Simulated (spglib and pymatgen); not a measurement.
# NdP$_{2}$ in P2₁/c

Space group P2₁/c (No. 14); a = 4.0379 Å, b = 6.5869 Å, c = 10.1448 Å, α = γ = 90.00°, β = 105.37°

```json
[
 {"atom": "Nd", "site": "4e", "symmetry": "1", "x": "0.5803", "y": "0.3149", "z": "0.3580"},
 {"atom": "P", "site": "4e", "symmetry": "1", "x": "0.0334", "y": "0.6618", "z": "0.3376"},
 {"atom": "P", "site": "4e", "symmetry": "1", "x": "0.1942", "y": "0.3794", "z": "0.0458"}
]
```

Question: Decompose the zone-centre vibrations into irreducible representations and say which are IR or Raman active.

Answer: Point group 2/m, 12 atoms in the primitive cell, 36 modes. Γ = 9Ag + 9Bg + 9Au + 9Bu. Acoustic: Au + 2Bu. IR active: 8Au + 7Bu. Raman active: 9Ag + 9Bg. Silent: none. (Labels as in phonopy's character tables, standard setting.)

The structure is the DFT-relaxed one (GGA, GGA+U or r2SCAN) of Materials Project entry mp-1209849. Analysis: spglib and pymatgen, 0.01 Å.
